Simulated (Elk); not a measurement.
Sensitivity of a calculation on Lu (Pm-3m, 1 atom in the cell) to its settings

```
Lu
1.0
    3.21531     0.00000     0.00000
    0.00000     3.21531     0.00000
    0.00000     0.00000     3.21531
Lu
1
Direct
  0.00000   0.00000   0.00000
```

Base run A: PBE, all-electron FP-LAPW, Elk's shipped species files, LAPW+lo basis (Elk), self-consistent single point.

Its settings: xctype = 20; rgkmax = 7.5; stype = 1; swidth = 0.00367493 Ha; ngridk = 12 12 12; gmaxvr = 16 1/bohr; nxoapwlo = 1; maxscl = 100.

The starting cell was generated: these elements placed on a structure prototype, without a prior relaxation; it need not be a known phase or ordering of this composition. Values depend on the basis (sphere radii, cutoffs, local orbitals), which need not be converged.

ΔE is the total energy (no entropy term) per atom less that of run A. A dash stands where there is no value to compare (another energy zero or no entropy term, no result, no spin, no clean gap, or a mesh too coarse for one). 

Run A gave: k-points 84; valence electrons 25; rough core time (s) 7; ending converged.

Runs:
- B: vkloff: default → 0.5 0.5 0.5
- C: rgkmax: 7.5 → 6.71
- D: epspot: default → 3.7e-10 Ha; epsengy: default → 3.7e-08 Ha
- E: stype: 1 → 0; swidth: 0.00367493 Ha → 0.0110248 Ha
- F: symtype: default → 0
- G: tshift: default → false
- H: 3 x 1 x 1 supercell, mesh divided to match; ngridk: 12 12 12 → 4 12 12
- I: nempty: default → 4 per atom
- J: mixtype: default → 1; beta0: default → 0.02
- K: tefvit: default → true

Question: What does run C change against A?

Answer: The total energy goes up by 415 meV/atom.

Question: What does run B change against A?

Answer: The total energy goes up by 13.7 meV/atom.

| run | ΔE (meV/atom) | k-points | valence electrons | rough core time (s) | ending |
|---|---|---|---|---|---|
| A | 0.00 | 84 | 25 | 7 | converged |
| B | 13.7 | 56 | 25 | 6 | converged |
| C | 415.0 | 84 | 25 | 6 | converged |
| D | – | 84 | 25 | 40 | not converged |
| E | 45.0 | 84 | 25 | 7 | converged |
| F | 0.22 | 1728 | 25 | 100 | converged |
| G | 0.00 | 84 | 25 | 8 | converged |
| H | 0.07 | 84 | 75 | 60 | converged |
| I | 0.00 | 84 | 25 | 8 | converged |
| J | -0.06 | 84 | 25 | 10 | converged |
| K | – | 84 | 25 | 50 | not converged |
